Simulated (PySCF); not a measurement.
Gas-phase reaction: 2 H2SiO + 2 H = 2 SiH3 + O2

Method: PySCF energies plus ideal-gas RRHO corrections (1 bar). † marks an energy on the PBE0/def2-TZVP geometry and frequencies; other levels use their own. MP2 freezes the core. 6-31G* has spherical d functions here. Open shells (unrestricted): H (multiplicity 2), SiH3 (multiplicity 2), O2 (multiplicity 3); the rest are closed-shell singlets. B3LYP is the form with VWN-RPA correlation. H2SiO: computed as isolated molecules; such fragments, hydroxides, amides, oligomers or adducts are transient or little studied in the gas. MP2 isn't extrapolated to the basis-set limit.

MP2/def2-TZVPP† gives ΔH°(298 K) = 205 kJ.

Problem. What do PBE/def2-SVP, B3LYP/6-31G*, PBE0/def2-QZVP† give?

Solution. PBE/def2-SVP: 45 kJ; B3LYP/6-31G*: 49 kJ; PBE0/def2-QZVP†: 92 kJ. For scale, ΔH°(298 K) is 205 kJ at this level, 140 kJ at ωB97M-V/def2-TZVP†, and runs from 10 to 652 kJ over the 20 levels computed.
